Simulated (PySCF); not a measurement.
Gas-phase reaction: Si(OH)4 + 3 Cl + 2 SiH ⇌ 3 SiH2Cl + 2 O2

Energies from PySCF, thermal terms from the rigid-rotor harmonic-oscillator model, ideal gas at 1 bar. † marks an energy on the PBE0/def2-TZVP geometry and frequencies; other levels use their own. MP2 and CCSD(T) freeze the core. 6-31G* has spherical d functions here. Open shells (unrestricted): Cl (multiplicity 2), SiH (multiplicity 2), SiH2Cl (multiplicity 2), O2 (multiplicity 3); the rest are closed-shell singlets. Spin-orbit splitting is ignored; it lowers the true energy and changes the entropy of Cl, SiH. SiH2Cl: computed as isolated molecules; such fragments, hydroxides, amides, oligomers or adducts are transient or little studied in the gas. MP2 isn't extrapolated to the basis-set limit. CCSD(T) isn't extrapolated to the basis-set limit.

```
level              ΔH°(298 K), kJ
-----------------  --------------
CCSD(T)/def2-SVP†               …
HF/6-31G*                     317
MP2/def2-SVP†                 241
MP2/def2-TZVPP†               298
LDA/def2-TZVP†                  …
```

Some entries are withheld; supply them.


- CCSD(T)/def2-SVP†, ΔH°(298 K), kJ: 257
- LDA/def2-TZVP†, ΔH°(298 K), kJ: 110
